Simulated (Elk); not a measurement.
Elk 10.2.4 runs on several systems. Levels: (1) DFT, PBE, all-electron FP-LAPW, Elk's shipped species files; (2) DFT, PBE, spin-polarised, all-electron FP-LAPW, Elk's shipped species files. Common settings: task = ground state, xctype = 20, maxscl = 100, mixtype = 3 (default), mixsdb = 5 (default), broydpm = [0.4, 0.15] (default), rgkmax = 7 (default), empty states an atom (nempty) = 4 (default), epspot (Hartree) = 1e-06 (default), epsengy (Hartree) = 0.0001 (default).

One run each, counts alone.

```tsv
no.	system	kind	level	swidth	ngridk	spinpol	reducebf	k-points after symmetry	largest matrix size	valence states	layout	self-consistent loops
1	a generated cell (prototype structure at a guessed volume, not a measured phase) of CaH2 (space group P1 as run), 3 atoms	compound, bulk	(1)	0.001 Hartree	8×8×8	not set	not set	512	336	18	4 threads, 1 BLAS thread	18
2	a generated cell (prototype structure at a guessed volume, not a measured phase) of LiY3 (space group I4/mmm), 4 atoms	metal, bulk	(1)	0.004 Hartree	8×8×8	not set	not set	59	397	34	4 threads, 1 BLAS thread	19
3	a generated cell (prototype structure at a guessed volume, not a measured phase) of Nd (space group P6_3/mmc), 2 atoms, spin-polarised from a ferromagnetic start	metal, bulk, spin-polarised	(2)	0.004 Hartree	12×12×4	true	0.5	57	189	44	4 threads, 1 BLAS thread	29
4	a generated cell (prototype structure at a guessed volume, not a measured phase) of GdAgO2 (space group R-3m), 4 atoms, spin-polarised from a ferromagnetic start	compound, bulk, spin-polarised	(2)	0.004 Hartree	8×8×8	true	0.5	65	307	82	4 threads, 1 BLAS thread	21
5	a generated cell (prototype structure at a guessed volume, not a measured phase) of HgSe (space group P1 as run), 4 atoms	compound, long cell	(1)	0.001 Hartree	4×4×1	not set	not set	16	1108	50	4 threads, 1 BLAS thread	30
6	a generated cell (prototype structure at a guessed volume, not a measured phase) of CuF (space group Pmn2_1), 4 atoms, spin-polarised from a ferromagnetic start, ending non-magnetic	compound, long cell, spin-polarised	(2)	0.004 Hartree	8×8×1	true	0.5	40	1314	80	4 threads, 1 BLAS thread	31
```

Changes, each made alone in every run:
A. mixtype: 3 (default) → 0; beta0: not set → 0.3
B. mixtype: 3 (default) → 1; beta0: not set → 0.01

Q: Where does each change help in self-consistent loops, and where does it hurt (bar: 25 % and three or more)?

A: 
- A helps for no system and costs for 1, 2, 4; not converged: 3, 5; cut by our time limit: 6.
- B helps for no system and costs for 1, 2, 3, 4; not converged: 5; cut by our time limit: 6.

```tsv
no.	before	A (ratio)	B (ratio)
1	18	54 (3.0)	63 (3.5)
2	19	48 (2.5)	53 (2.8)
3	29	not converged	67 (2.3)
4	21	42 (2.0)	51 (2.4)
5	30	not converged	not converged
6	31	cut by our time limit	cut by our time limit
```

Pairs with a ratio agree in their result (bars such as 2.0 meV/atom in energy).
